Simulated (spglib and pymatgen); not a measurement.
**Rb2CoBr4 in Pnma**

Space group Pnma (No. 62); a = 9.773 Å, b = 7.593 Å, c = 13.336 Å, α = β = γ = 90.00°

```tsv
atom	site	symmetry	x	y	z
Rb	4c	.m.	0.1244	0.2500	0.0838
Rb	4c	.m.	0.0173	0.7500	0.3273
Co	4c	.m.	0.2264	0.2500	0.4238
Br	8d	1	0.1788	0.0054	0.8462
Br	4c	.m.	0.4828	0.2500	0.0903
Br	4c	.m.	0.1842	0.7500	0.0912
```

All Br atoms are moved by 0.15 Å along [010], the rest is kept.

Q: Which space group has the crystal after this change?

A: Orthorhombic, point group mm2 (order 4, from 8), Pearson symbol oP28. Sites in one of the equivalent settings:

Space group Pna2₁ (No. 33); a = 9.773 Å, b = 13.336 Å, c = 7.593 Å, α = β = γ = 90.00°

| atom | site | symmetry | x | y | z |
|---|---|---|---|---|---|
| Rb | 4a | 1 | 0.1244 | 0.0838 | 0.2500 |
| Rb | 4a | 1 | 0.0173 | 0.3273 | 0.7500 |
| Co | 4a | 1 | 0.2264 | 0.4238 | 0.2500 |
| Br | 4a | 1 | 0.1788 | 0.8462 | 0.4748 |
| Br | 4a | 1 | 0.3212 | 0.3462 | 0.4857 |
| Br | 4a | 1 | 0.4828 | 0.0903 | 0.2302 |
| Br | 4a | 1 | 0.1842 | 0.0912 | 0.7302 |

The structure is the DFT-relaxed one (GGA, GGA+U or r2SCAN) of Materials Project entry mp-23366. Worked out with spglib and pymatgen to 0.01 Å.
